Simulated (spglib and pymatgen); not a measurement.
A powder of ErAl$_{3}$ is trigonal.

Simulated powder pattern, Cu Kα, λ = 1.54184 Å (kinematic, ideal powder, no thermal factors, no anomalous dispersion; the 18 strongest lines at most, above 1 %, up to 2θ = 90°):

| 2θ (°) | I/Imax (%) |
|---|---|
| 17.71 | 21 |
| 19.72 | 63 |
| 21.11 | 31 |
| 24.44 | 77 |
| 26.33 | 71 |
| 29.65 | 100 |
| 35.86 | 50 |
| 36.68 | 26 |
| 37.93 | 54 |
| 38.79 | 69 |
| 40.06 | 68 |
| 42.98 | 21 |
| 44.61 | 25 |
| 48.86 | 52 |
| 50.62 | 20 |
| 52.61 | 21 |
| 61.56 | 38 |
| 74.63 | 42 |

Problem. Index the lines and give the lattice centring and cell parameters.

Solution. Centring R, a = b = 6.026 Å, c = 35.585 Å, α = β = 90.00°, γ = 120.00°. Lines: 17.71° (0 1 -1 2), 19.72° (1 0 -1 4), 21.11° (0 1 -1 5), 24.44° (1 0 -1 7), 26.33° (0 1 -1 8), 29.65° (1 1 -2 0), 35.86° (0 2 -2 4), 36.68° (2 0 -2 5), 37.93° (0 0 0 15), 38.79° (0 2 -2 7), 40.06° (2 0 -2 8), 42.98° (0 2 -2 10), 44.61° (2 0 -2 11), 48.86° (1 1 -2 15), 50.62° (1 2 -3 8), 52.61° (3 0 -3 0), 61.56° (2 2 -4 0), 74.63° (2 2 -4 15). The structure behind the pattern has space group R-3m, hexagonal axes (No. 166); the lines alone need not fix it.

Structure: Materials Project mp-862656, relaxed with DFT. Analysis: spglib and pymatgen, 0.01 Å.
